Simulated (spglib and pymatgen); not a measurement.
```cif
data_Mg4Ni16Y4
_chemical_formula_sum 'Y4 Mg4 Ni16'
_space_group_name_H-M_alt 'F-43m'
_space_group_IT_number 216
_space_group_name_Hall 'F -4 2 3'
_cell_length_a 6.94248
_cell_length_b 6.94248
_cell_length_c 6.94248
_cell_angle_alpha 90.000
_cell_angle_beta 90.000
_cell_angle_gamma 90.000
loop_
_atom_site_label
_atom_site_type_symbol
_atom_site_symmetry_multiplicity
_atom_site_Wyckoff_symbol
_atom_site_fract_x
_atom_site_fract_y
_atom_site_fract_z
_atom_site_occupancy
Y1 Y 4 a 0.00000 0.00000 0.00000 1
Mg1 Mg 4 c 0.25000 0.25000 0.25000 1
Ni1 Ni 16 e 0.62345 0.62345 0.62345 1
```

Task: Which lines does a powder of this crystal give with Cu Kα1 radiation (λ = 1.54056 Å)?

Result: Simulated powder pattern, Cu Kα1, λ = 1.54056 Å (kinematic, ideal powder, no thermal factors, no anomalous dispersion; the 30 strongest lines at most, above 1 %, up to 2θ = 90°):

```json
[
 {"2θ (°)": "22.16", "d (Å)": "4.008", "I/Imax (%)": "17", "hkl": "(111)"},
 {"2θ (°)": "25.64", "d (Å)": "3.471", "I/Imax (%)": "10", "hkl": "(200)"},
 {"2θ (°)": "36.58", "d (Å)": "2.455", "I/Imax (%)": "23", "hkl": "(220)"},
 {"2θ (°)": "43.18", "d (Å)": "2.093", "I/Imax (%)": "100", "hkl": "(311)"},
 {"2θ (°)": "45.21", "d (Å)": "2.004", "I/Imax (%)": "44", "hkl": "(222)"},
 {"2θ (°)": "52.69", "d (Å)": "1.736", "I/Imax (%)": "5.8", "hkl": "(400)"},
 {"2θ (°)": "57.85", "d (Å)": "1.593", "I/Imax (%)": "4.2", "hkl": "(331)"},
 {"2θ (°)": "59.50", "d (Å)": "1.552", "I/Imax (%)": "2.9", "hkl": "(420)"},
 {"2θ (°)": "65.85", "d (Å)": "1.417", "I/Imax (%)": "8.0", "hkl": "(422)"},
 {"2θ (°)": "70.41", "d (Å)": "1.336", "I/Imax (%)": "29", "hkl": "(511)+(333)"},
 {"2θ (°)": "77.75", "d (Å)": "1.227", "I/Imax (%)": "24", "hkl": "(440)"},
 {"2θ (°)": "82.05", "d (Å)": "1.173", "I/Imax (%)": "2.2", "hkl": "(531)"},
 {"2θ (°)": "83.47", "d (Å)": "1.157", "I/Imax (%)": "1.8", "hkl": "(442)+(600)"},
 {"2θ (°)": "89.13", "d (Å)": "1.098", "I/Imax (%)": "3.5", "hkl": "(620)"}
]
```

Structure: Materials Project mp-3433, relaxed with DFT. Worked out with spglib and pymatgen to 0.01 Å.
